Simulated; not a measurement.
Dissociation curve of HF, singlet.

Computed with: RHF/cc-pVDZ; RMP2 = MP2 on RHF/cc-pVDZ, frozen core; UHF/cc-pVDZ; UMP2 = MP2 on UHF/cc-pVDZ, frozen core run with an electronic-structure code; UCCSD = CCSD on UHF/cc-pVDZ, frozen core; UCCSD(T) = CCSD(T) on UHF/cc-pVDZ, frozen core; CASSCF(8,5)/cc-pVDZ; MRCISD+Q = FIC MRCISD+Q on CASSCF(8,5)/cc-pVDZ, frozen core; NEVPT2 = SC NEVPT2 on CASSCF(8,5)/cc-pVDZ, frozen core; NEVPT4(SD) = FIC NEVPT4(SD) on CASSCF(8,5)/cc-pVDZ, frozen core run with an electronic-structure code; RKS-BLYP = restricted BLYP/cc-pVDZ; UKS-BLYP = unrestricted BLYP/cc-pVDZ run with an electronic-structure code; RKS-PBE0 = restricted PBE0/cc-pVDZ run with an electronic-structure code; UKS-PBE0 = unrestricted PBE0/cc-pVDZ run with an electronic-structure code; RKS-PBE = restricted PBE/cc-pVDZ run with an electronic-structure code; UKS-PBE = unrestricted PBE/cc-pVDZ; FCI = unnamed code with full CI/cc-pVDZ, frozen core.

All curves are set to zero at 0.92 Å and compared with full CI in the same basis at 0.92, 0.96, 0.97, 1.01, 1.07, 1.13, 1.23, 1.39, 1.49, 1.64, 1.86, 2.05, 2.28, 2.48, 2.79, 3.21, 3.63 Å.

**Question.** Order the methods by the spread of their error (largest minus smallest) over these points.

**Answer.** NEVPT4(SD) has the smallest spread and RHF the largest. In order (kJ/mol): NEVPT4(SD) 3.76, MRCISD+Q 4.85, UCCSD(T) 17.08, NEVPT2 19.37, UKS-PBE0 20.86, UCCSD 27.65, UKS-PBE 49.09, UKS-BLYP 51.38, CASSCF(8,5) 75.66, UMP2 105.48, RMP2 115.33, RKS-BLYP 190.41, UHF 196.12, RKS-PBE 200.73, RKS-PBE0 291.47, RHF 552.01.

Errors against full CI at some of the points (kJ/mol):

| method | 1.13 Å | 1.39 Å | 1.86 Å | 2.28 Å | 3.63 Å |
|---|---|---|---|---|---|
| NEVPT4(SD) | 0.5 | 1.7 | 1.7 | -0.4 | -1.3 |
| MRCISD+Q | 0.9 | 2.2 | 1.5 | -1.1 | -2.2 |
| UCCSD(T) | 0.5 | 3.0 | 12.5 | 12.0 | -0.7 |
| NEVPT2 | 0.3 | 6.1 | 16.8 | 18.8 | 18.8 |
| UKS-PBE0 | -2.0 | 3.8 | 13.6 | 4.9 | 9.0 |
| UCCSD | 2.0 | 7.4 | 24.2 | 11.0 | -3.5 |
| UKS-PBE | -16.6 | -28.0 | -10.6 | -3.3 | 21.1 |
| UKS-BLYP | -20.5 | -36.5 | -25.2 | -14.5 | 13.5 |
| CASSCF(8,5) | -5.6 | -21.1 | -54.7 | -70.0 | -75.7 |
| UMP2 | 2.2 | 79.5 | 71.3 | 28.9 | 11.4 |
| RMP2 | 2.2 | 11.8 | 55.1 | 101.8 | -1.5 |
| RKS-BLYP | -20.5 | -36.5 | -16.7 | 39.1 | 152.5 |
| UHF | 25.2 | 47.0 | -71.3 | -127.9 | -149.1 |
| RKS-PBE | -16.6 | -28.0 | -2.2 | 56.8 | 172.8 |
| RKS-PBE0 | -2.0 | 3.8 | 56.4 | 135.3 | 289.5 |
| RHF | 25.2 | 62.9 | 169.1 | 292.9 | 552.0 |

The restricted form behind RHF, RMP2, RKS-BLYP, RKS-PBE0, RKS-PBE keeps the bonding electrons paired and can't separate into open-shell fragments. The T1 diagnostic of CCSD on the restricted reference of RMP2 exceeds 0.045 at 1.86 to 3.63 Å. The unrestricted determinant behind UHF, UMP2, UCCSD, UCCSD(T) is spin-contaminated at 1.39 to 3.63 Å (<S²> up to 1.0, against 0.00 for a pure singlet). The unrestricted determinant behind UKS-BLYP, UKS-PBE is spin-contaminated at 1.86 to 3.63 Å (<S²> up to 0.9, against 0.00 for a pure singlet). The unrestricted determinant behind UKS-PBE0 is spin-contaminated at 1.64 to 3.63 Å (<S²> up to 1.0, against 0.00 for a pure singlet).
